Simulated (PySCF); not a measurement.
Gas-phase reaction: SiH₄ + 2 F₂ → SiF₄ + 4 H

Method: PySCF energies (xtb for GFN2) plus ideal-gas RRHO corrections (1 bar). The comparison is the NASA 1993 polynomial table, which mixes measured and estimated data. † marks an energy on the PBE0/def2-TZVP geometry and frequencies; other levels use their own. Open shells (unrestricted): H (multiplicity 2); the rest are closed-shell singlets. GFN2 has no spin-polarisation term. B3LYP is the form with VWN-RPA correlation.

Levels: a) PBE/def2-TZVP†; b) PBE0/def2-QZVP†; c) GFN2-xTB; d) BLYP/def2-TZVP†; e) B3LYP/def2-TZVP†.

**Question.** Order the levels by the distance of their ΔH°(298 K) from the table for this reaction, closest first.

**Answer.** b (+13 kJ), e (+69 kJ), a (+94 kJ), d (+124 kJ), c (+551 kJ)

The table gives -777 kJ. The order holds for this reaction alone, and for the 1993 entries, some of which have been revised since.
